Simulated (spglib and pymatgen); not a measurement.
```cif
data_Cl24Cu8Rb8
_chemical_formula_sum 'Rb8 Cu8 Cl24'
_space_group_name_H-M_alt 'C2/c'
_space_group_IT_number 15
_space_group_name_Hall '-C 2yc'
_cell_length_a 12.21397
_cell_length_b 6.99294
_cell_length_c 12.56544
_cell_angle_alpha 90.000
_cell_angle_beta 90.620
_cell_angle_gamma 90.000
loop_
_space_group_symop_operation_xyz
  'x, y, z'
  '-x, -y, -z'
  '-x, y, -z+1/2'
  'x, -y, z+1/2'
  'x+1/2, y+1/2, z'
  '-x+1/2, -y+1/2, -z'
  '-x+1/2, y+1/2, -z+1/2'
  'x+1/2, -y+1/2, z+1/2'
loop_
_atom_site_label
_atom_site_type_symbol
_atom_site_symmetry_multiplicity
_atom_site_Wyckoff_symbol
_atom_site_fract_x
_atom_site_fract_y
_atom_site_fract_z
_atom_site_occupancy
Rb1 Rb 8 f 0.33347 0.01823 0.62523 1
Cu1 Cu 4 e 0.00000 0.04498 0.75000 1
Cu2 Cu 4 a 0.00000 0.00000 0.00000 1
Cl1 Cl 8 f 0.07106 0.19406 0.13765 1
Cl2 Cl 8 f 0.33724 0.48412 0.08887 1
Cl3 Cl 8 f 0.08667 0.72527 0.15043 1
```

Task: Do the factor-group analysis of the Γ-point phonons.

Result: Point group 2/m, 20 atoms in the primitive cell, 60 modes. Γ = 13Ag + 14Bg + 16Au + 17Bu. Acoustic: Au + 2Bu. IR active: 15Au + 15Bu. Raman active: 13Ag + 14Bg. Silent: none. (Labels as in phonopy's character tables, standard setting.)

Coordinates from mp-568857 of the Materials Project (computed, not measured). By spglib and pymatgen, symprec 0.01 Å.
